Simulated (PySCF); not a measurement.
Gas-phase reaction: 4 Sb(CH3)3 + 2 C6H6 → Sb4 + 6 C4H8 (trans-2-butene)

Computed with PySCF (xtb for GFN2) and rigid-rotor harmonic-oscillator thermochemistry at 1 bar. † marks an energy on the PBE0/def2-TZVP geometry and frequencies; other levels use their own. MP2 and CCSD(T) freeze the core. All species are closed-shell singlets. Sb: scalar-relativistic def2 core potential, no spin-orbit coupling. MP2 isn't extrapolated to the basis-set limit; its ΔH°(298 K) is -226.5 kJ in def2-SVP and -94.6 kJ in def2-TZVPP. CCSD(T) isn't extrapolated to the basis-set limit. The harmonic model lacks anharmonicity and excited electronic states, which grow with temperature; levels with a mode under 35 cm⁻¹ are left out. Internal rotation in C4H8 (trans-2-butene) is treated as a harmonic vibration of one conformer, which makes the entropy rough. Soft modes under 120 cm⁻¹ make the harmonic entropy rough for Sb(CH3)3.

```csv
level,"ΔE electronic, kJ","ΔH°(298 K), kJ","ΔS°(298 K), J/K","ΔG°(1200 K), kJ"
BLYP/def2-TZVP†,-171,-133,143,-262
CCSD(T)/def2-SVP†,-290,-252,143,-382
GFN2-xTB,-316,-274,145,-405
HF/def2-TZVP†,-187,-149,143,-278
MP2/def2-TZVPP†,-132,-95,143,-224
PBE0/def2-TZVP,-172,-134,143,-263
ωB97M-V/def2-TZVP†,-104,-66,143,-195
ωB97X-V/def2-TZVP†,-96,-58,143,-187
```
ΔH° is lowest at GFN2-xTB and highest at ωB97X-V/def2-TZVP†. No reference value is set beside these.
